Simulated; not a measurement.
Checking a run of the unnamed code on Cr₂HgTe₄ (I-4, 7 atoms in the cell). The aim is a self-consistent single point with DFT, PBE, plane waves, default PAW files.

This input was run:

Input for the unnamed code:
```yaml
crystal:
  lattice:
    - [-3.223699, 3.223699, 5.982721]
    - [3.223699, -3.223699, 5.982721]
    - [3.223699, 3.223699, -5.982721]
  atoms:
    - { symbol: Cr, position: [0.500000, 0.500000, 0.000000], spin: 3.0 }
    - { symbol: Cr, position: [0.250000, 0.750000, 0.500000], spin: 3.0 }
    - { symbol: Hg, position: [0.000000, 0.000000, 0.000000] }
    - { symbol: Te, position: [0.390000, 0.880000, 0.010000] }
    - { symbol: Te, position: [0.870000, 0.380000, 0.990000] }
    - { symbol: Te, position: [0.120000, 0.130000, 0.510000] }
    - { symbol: Te, position: [0.620000, 0.610000, 0.490000] }
basis:
  ecutwfc: 125.0 eV
kpoints:
  mp_grid:
    grid: [3, 3, 3]
hamiltonian:
  xc: pbe
  pseudopotentials:
    kind: paw
magnetization:
  spin_polarized: true
scf:
  occupations:
    method: cold
    width: 0.272 eV
output:
  forces: true
  eigenvalues: true
  stress: true
```

Output (repeated stretches shortened):

```
WARN basis.ecutwfc = 125 eV is below the records' recommended cutoff, and the density's cutoff is lower with it unless basis.ecutrho_ratio is high enough to …
WARN dft: RAYON_NUM_THREADS=1 ignored (pool sized by the plan → 1); use --threads N
Pseudopotentials: kind: paw
Pseudopotential: Cr, paw, valence charge 14
Pseudopotential: Hg, paw, valence charge 20
Pseudopotential: Te, paw, valence charge 16
Crystal: 7 atoms, lattice volume = 248.695 Å³
Basis set: ecut = 125 eV, 771 PW (Γ), exchange–correlation on 60×60×60 points (8 copies of the dense FFT grid, shifted against one another)
Bands: 71, of which v1, the nominal top of the filled ones, is band 56 counted from 1 (55 counted from 0)
Symmetry: 4 space group operations
Space group: I-4 (ITA 82), of the structure as read, at distance tolerance 6.3e-5 Å
Magnetic group: BNS 82.39 (UNI 699), of the structure as read, at distance tolerance 6.3e-5 Å
k-points: 6 of 27 (time reversal used)
Initial density: superposition of atomic densities (chi_scale 0.1, normalization cell)
Starting moments: Σ|m| = 6 μB on 2 of 7 sites
Initial wavefunctions: pseudopotential atomic-orbital guess
Eigensolver: davidson
Functional: x = pbe(κ = 0.804, μ = 0.2195149727645171), c = pbe(β = 0.06672455060314922)
SCF iter   1: F=—  HF=-47931.355259 eV  |F-HF|=—  |Δ(HF+E_count)|=         —  Δρ=2.56e-1 (↑2.56e-1 ↓2.00e-1)  dr2=3.71e2  dr2_m=5.18e0  M=5.620 μB ∫|m|=5.911 μB  β_m=0.30  ethr=3.10e-3  ⟨swp⟩=5.6  Hψ=2775  notcnv=0
Mixer restart at iter 1: flushing history
all-band conjugate gradients solve this SCF's bands
preconditioner: auto → Kerker (q_TF=auto, 2.389 Å⁻¹)
   [... lines left out ...]
SCF iter  23: F=—  HF=-47699.169264 eV  |F-HF|=—  |Δ(HF+E_count)|=   5.93e-7  S|Δr|=    0.00e0  Δρ=4.68e-6 (↑4.68e-6 ↓3.14e-6)  dr2=4.27e-7  dr2_m=4.63e-9  M=5.981 μB ∫|m|=8.057 μB  β_m=0.92  ethr=2.01e-9  ⟨swp⟩=2.0  Hψ=955  notcnv=0  defer=12
SCF iter  24: F=-47699.169264 eV  HF=-47699.169264 eV  |F-HF|=1.46e-8  |Δ(HF+E_count)|=   3.48e-8  S|Δr|=    0.00e0  Δρ=1.57e-6 (↑1.57e-6 ↓1.04e-6)  dr2=5.81e-8  dr2_m=8.41e-10  M=5.981 μB ∫|m|=8.057 μB  ethr=8.93e-11  ⟨swp⟩=7.3  Hψ=2960  notcnv=0
SCF 1 converged in 24 iterations: F = -47699.169264 eV  dr2 = 5.81e-8
Stability not checked (fill_not_monotonic)
Magnetization: 5.9814 μB (58.9907 up, 53.0093 down)
Absolute magnetization: 8.0628 μB (∫|ρ↑−ρ↓|, with the PAW one-centre terms)
Spin contamination: 0.6723 ħ² per cell (⟨S²⟩ above its minimum at these occupations)
Per-site moments (μB) at R_I (Å): [(3.0913130478278132, 1.1230332968664052), (3.086213800941004, 1.1274005475192899), (0.035563593601374045, 1.1540952893893035), (-0.17146426041986443, 1.1230332968664054), (-0.17146426041986404, 1.1230332968664054), [...]
   [... lines left out ...]
Free energy (F): -47699.169264 eV
Fermi energy:    5.742089 eV
   [... lines left out ...]
  atom   7  Te    -1.48731115    -0.54974875    -2.62195807
--- Stress (GPa, compression-positive) ---
        0.888144       0.000000       0.000000
       -0.000000       0.888144      -0.000000
        0.000000      -0.000000       3.475830
  P = ⅓ Tr σ = 1.7507 GPa (17.507 kbar)
  The stress holds the Pulay correction. Without it, at fixed plane waves, as pw.x and ABINIT print it: P = -1385.9213 GPa
```

Can these results be used? Check the input.

The run is not sound. The fault is a basis or grid far too coarse for these potentials. The error of an incomplete plane-wave basis or grid does not cancel at such settings. To fix it, restore the cutoff that the potentials need and check convergence. The run converged in 24 iterations without an error; against the sound input the free energy goes up by 113 eV/atom, the pressure goes from -1.89 to 1.75 GPa, the largest force goes from 0.930 to 3.064 eV/Å and the size of the net moment hardly changes (0.86 to 0.85 μB/atom). At a fixed set of plane waves, without the program's Pulay estimate, the pressure is -1385.92 GPa against -1.91 GPa.

An input that runs soundly differs in these lines (not the only fix; some lines may just follow from the change or write a value another way):
```diff
-basis:
-  ecutwfc: 125.0 eV
```

With that input, the run converged in 26 iterations: free energy E − TS (on the zero of these files) -48488.0250 eV; Fermi level (on the code's own zero) 6.40 eV; pressure -1.89 GPa; largest force (vector length) 0.930 eV/Å; size of the cell's spin moment 5.99 μB (DFT, PBE, plane waves, default PAW files).

On the sound input: the starting cell was generated: these elements placed on a structure prototype, without a prior relaxation; it need not be a known phase or ordering of this composition. Spin-orbit coupling is off. The magnetic order is the one reached from the typed start; others were not searched systematically. The unnamed code's pressure includes its estimate of the finite-basis (Pulay) stress.
